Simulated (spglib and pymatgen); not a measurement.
An unreduced description of a crystal follows.

```xyz
7
Lattice="3.5042 0.2674 4.1577 -3.2511 4.3151 -0.6692 0.2345 -3.9618 5.1873" Properties=species:S:1:pos:R:3 pbc="T T T"
Ba    -0.1810     2.1234     4.8111
Ni    -0.1271    -1.0032     6.5326
Ni     3.2506    -3.0270     8.9460
P      1.2760    -0.1887     2.9793
P     -0.3646     0.7943     1.8071
P     -0.2507    -1.1300     4.3265
P      1.6130     0.1204     7.3120
```

**Question.** Determine the space group and list the independent atoms.

**Answer.** Tetragonal, point group 4/mmm, Pearson symbol tI14; the primitive cell holds 7 atoms. Sites, in one of the equivalent choices of origin:

Space group I4/mmm (No. 139); a = b = 6.531 Å, c = 5.765 Å, α = β = γ = 90.00°

| atom | site | symmetry | x | y | z |
|---|---|---|---|---|---|
| Ba | 2a | 4/mmm | 0.0000 | 0.0000 | 0.0000 |
| Ni | 4d | -4m2 | 0.0000 | 0.5000 | 0.2500 |
| P | 8j | m2m. | 0.0000 | 0.2429 | 0.5000 |

The structure is the DFT-relaxed one (GGA, GGA+U or r2SCAN) of Materials Project entry mp-28927. Analysis: spglib and pymatgen, 0.01 Å.
